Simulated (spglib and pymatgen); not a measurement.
# Pr$_{2}$MgNi$_{2}$ in P4/mbm

Space group P4/mbm (No. 127); a = b = 7.5324 Å, c = 3.8946 Å, α = β = γ = 90.00°

```tsv
atom	site	symmetry	x	y	z
Pr	4h	m.2m	0.3247	0.1753	0.5000
Mg	2a	4/m..	0.0000	0.0000	0.0000
Ni	4g	m.2m	0.1166	0.3834	0.0000
```

Q: Describe the stacking of atomic layers parallel to (100) and the surface mesh of an ideal cut.

A: Surface mesh 3.895 Å × 7.532 Å, angle 90.0°, area 29.34 Å². The stacking repeats (up to a lateral shift) every 7.532 Å. Layers (atoms within 0.1 Å grouped), per mesh:

```tsv
layer	height (Å)	atoms	gap to next (Å)
1	0.00	Pr	0.44
2	0.44	Ni	0.88
3	1.32	Mg	0.88
4	2.20	Ni	0.44
5	2.64	Pr	1.13
6	3.77	Pr	0.44
7	4.21	Ni	0.88
8	5.09	Mg	0.88
9	5.97	Ni	0.44
10	6.41	Pr	1.13
```

Coordinates from mp-2926 of the Materials Project (computed, not measured). Worked out with spglib and pymatgen to 0.01 Å.
